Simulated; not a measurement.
Output of an unnamed-code run (abridged):

```
Pseudopotentials: kind: paw
Pseudopotential: W, paw, valence charge 14
Crystal: 1 atoms, lattice volume = 15.226 Å³
Basis set: ecut = 420.4159175005146 eV, 321 PW (Γ), exchange–correlation on 40×40×40 points (8 copies of the dense FFT grid, shifted against one another)
Bands: 11, of which v1, the nominal top of the filled ones, is band 7 counted from 1 (6 counted from 0)
Symmetry: 48 space group operations
Space group: Im-3m (ITA 229), of the structure as read, at distance tolerance 2.5e-5 Å
k-points: 120 of 3375
Initial density: superposition of atomic densities (chi_scale 0.1, normalization cell)
Initial wavefunctions: pseudopotential atomic-orbital guess
Eigensolver: davidson
Functional: x = pbe(κ = 0.804, μ = 0.2195149727645171), c = pbe(β = 0.06672455060314922)
SCF iter   1: F=—  HF=-10386.049342 eV  |F-HF|=—  |Δ(HF+E_count)|=         —  Δρ=6.28e-2  dr2=4.95e-1  ethr=3.10e-3  ⟨swp⟩=5.0  Hψ=6869  notcnv=0
all-band conjugate gradients solve this SCF's bands
preconditioner: auto → none
SCF iter   2: F=—  HF=-10385.877750 eV  |F-HF|=—  |Δ(HF+E_count)|=   1.72e-1  Δρ=2.36e-2  dr2=3.60e-2  ethr=3.10e-3  ⟨swp⟩=2.8  Hψ=3131  notcnv=0  defer=4
SCF iter   3: F=—  HF=-10385.871875 eV  |F-HF|=—  |Δ(HF+E_count)|=   5.88e-3  Δρ=6.83e-3  dr2=2.14e-3  ethr=2.57e-4  ⟨swp⟩=2.9  Hψ=2001  notcnv=0  defer=4
SCF iter   4: F=—  HF=-10385.871777 eV  |F-HF|=—  |Δ(HF+E_count)|=   9.76e-5  Δρ=2.04e-4  dr2=1.67e-6  ethr=1.53e-5  ⟨swp⟩=1.0  Hψ=1316  notcnv=0  defer=4
SCF iter   5: F=—  HF=-10385.871777 eV  |F-HF|=—  |Δ(HF+E_count)|=   5.31e-7  Δρ=3.82e-5  dr2=8.45e-8  ethr=7.14e-10  ⟨swp⟩=6.3  Hψ=6506  notcnv=0
SCF iter   6: F=-10385.871777 eV  HF=-10385.871777 eV  |F-HF|=1.80e-10  |Δ(HF+E_count)|=   1.69e-8  Δρ=1.70e-6  dr2=2.65e-10  ethr=6.03e-10  ⟨swp⟩=2.0  Hψ=4342  notcnv=0
SCF 1 converged in 6 iterations: F = -10385.871777 eV  dr2 = 2.65e-10
SCF converged after 6 iterations
Free energy (F): -10385.871777 eV
Harris-Foulkes:  -10385.871777 eV  (|F-HF|=1.80e-10)
Internal energy: -10385.856678 eV  (E = F + TS)
E sigma→0 (E₀):  -10385.864227 eV
Entropy (-TS):   -0.015099 eV (-15.099 meV/atom)
Fermi energy:    23.446116 eV
--- Per-component energies (eV) ---
  E_band       = -70.100333
  E_kinetic    = 424.092150
  E_local      = -513.190299  (includes V_loc(G=0)·N_el)
  E_nonlocal   = -25.396193
  E_hartree    = 219.858982
  E_xc         = -268.561785
  E_vxc        = -232.469458  (∫ρ·V_xc dr)
  E_paw        = -8578.104884  (= ΣΔE_a)
  E_vpaw       = -162.855022  (= ΣTr[D̂ρ^β])
  E_aug_tail   = 0.000147  (compensation charges beyond the density's cutoff)
  E_ewald      = -1644.554797
  E_smearing   = -0.015099  (= −TS)
  E_closure    = 0.000000  (closes the sum)
  Σ components = -10385.871777   (vs F -10385.871777, Δ=0.00e0)
--- Forces (eV/Å), atoms counted from 1 ---
  atom   1  W      0.00000000    -0.00000000     0.00000000
  max |Σ_I F_I| component: 5.65e-32 eV/Å
--- Stress (GPa, compression-positive) ---
       20.040133       0.000000      -0.000000
       -0.000000      20.040133      -0.000000
        0.000000      -0.000000      20.040133
  P = ⅓ Tr σ = 20.0401 GPa (200.401 kbar)
  The stress holds the Pulay correction. Without it, at fixed plane waves, as pw.x and ABINIT print it: P = 19.9371 GPa
--- Band table (eV; the first three rows and the last of 120) ---
  k-point 0: bands = ["-50.6246", "-14.1274", "-14.1274", "-14.1274", "13.5982", "22.1501", "22.1501", "22.1501", "25.8088", "25.8088", "38.0560"]
  k-point 1: bands = ["-50.6177", "-14.1970", "-14.1488", "-14.1278", "13.8248", "22.0114", "22.1182", "22.3705", "25.5862", "25.8103", "38.2505"]
  k-point 2: bands = ["-50.5982", "-14.3905", "-14.2090", "-14.1290", "14.4646", "21.6420", "21.9683", "23.0212", "25.1863", "25.8310", "38.6981"]
  k-point 119: bands = ["-50.3475", "-15.1545", "-15.1423", "-15.1423", "17.3461", "17.3824", "28.3703", "28.3703", "28.8052", "31.6667", "32.7156"]
```

The structure:

```xyz
1
Lattice="-1.5614 1.5614 1.5614 1.5614 -1.5614 1.5614 1.5614 1.5614 -1.5614" Properties=species:S:1:pos:R:3 pbc="T T T"
W      0.0000     0.0000     0.0000
```

Write an input that gives this output.

Other spellings and defaults could give the same log, and not every line can be read from it. The input that was run (DFT, PBE, plane waves, PAW files):

Input for the unnamed code:
```yaml
# W
crystal:
  lattice:
    - [-1.561383, 1.561383, 1.561383]
    - [1.561383, -1.561383, 1.561383]
    - [1.561383, 1.561383, -1.561383]
  atoms:
    - { symbol: W, position: [0.000000, 0.000000, 0.000000] }
basis:
  ecutwfc: 30.9 Ry
kpoints:
  mp_grid: { grid: [15, 15, 15] }
hamiltonian:
  xc: pbe
  pseudopotentials: { paw: { folder: ./paw }, kind: paw }
scf:
  occupations: { method: fermi_dirac, width: 0.0073 Ry }
output:
  forces: true
  eigenvalues: true
  stress: true
```

The starting cell comes from a database of computed structures (which also holds hypothetical and non-ambient phases and stackings), without a prior relaxation at this level. Its lattice was rescaled by a random factor within 2.5 % of one. Spin-orbit coupling is off. Spin polarisation is off. With a pressure of about 20 GPa the cell is away from its equilibrium volume at this level. The unnamed code's pressure includes its estimate of the finite-basis (Pulay) stress.

The unnamed code is a first-principles code.
